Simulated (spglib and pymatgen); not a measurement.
An unreduced description of a crystal follows.

```
LiLa4NiO8
1.0
    0.00000     0.00000     5.35436
    5.34911     0.00000     5.35436
   -2.67456     6.43376     0.00000
La Li Ni O
4 1 1 8
Direct
  0.82535   0.90442   0.40782
  0.10059   0.62918   0.85734
  0.82623   0.40354   0.40606
  0.09971   0.13006   0.85910
  0.46297   0.26680   0.13258
  0.46297   0.76680   0.13258
  0.97404   0.01237   0.13258
  0.28249   0.44728   0.49354
  0.64345   0.08632   0.77162
  0.63984   0.58993   0.77884
  0.46518   0.52123   0.13258
  0.95190   0.52123   0.13258
  0.46076   0.01237   0.13258
  0.28610   0.94367   0.48632
```

What is the symmetry of this crystal? Give space group, standard cell and sites.

Orthorhombic, point group mmm, Pearson symbol oS28; the primitive cell holds 14 atoms. Sites, in one of the equivalent choices of origin:

Space group Cmmm (No. 65); a = 5.349 Å, b = 12.868 Å, c = 5.354 Å, α = 90.00°, β = 90.00°, γ = 90.00°

```json
[
 {"atom": "Li", "site": "2b", "symmetry": "mmm", "x": "0.0000", "y": "0.5000", "z": "0.0000"},
 {"atom": "La", "site": "4j", "symmetry": "m2m", "x": "0.5000", "y": "0.1367", "z": "0.5000"},
 {"atom": "La", "site": "4i", "symmetry": "m2m", "x": "0.0000", "y": "0.1376", "z": "0.0000"},
 {"atom": "Ni", "site": "2d", "symmetry": "mmm", "x": "0.5000", "y": "0.5000", "z": "0.5000"},
 {"atom": "O", "site": "4j", "symmetry": "m2m", "x": "0.5000", "y": "0.3231", "z": "0.5000"},
 {"atom": "O", "site": "4i", "symmetry": "m2m", "x": "0.0000", "y": "0.3195", "z": "0.0000"},
 {"atom": "O", "site": "8o", "symmetry": ".m.", "x": "0.2456", "y": "0.0000", "z": "0.2566"}
]
```

The structure is the DFT-relaxed one (GGA, GGA+U or r2SCAN) of Materials Project entry mp-19445. Worked out with spglib and pymatgen to 0.01 Å.
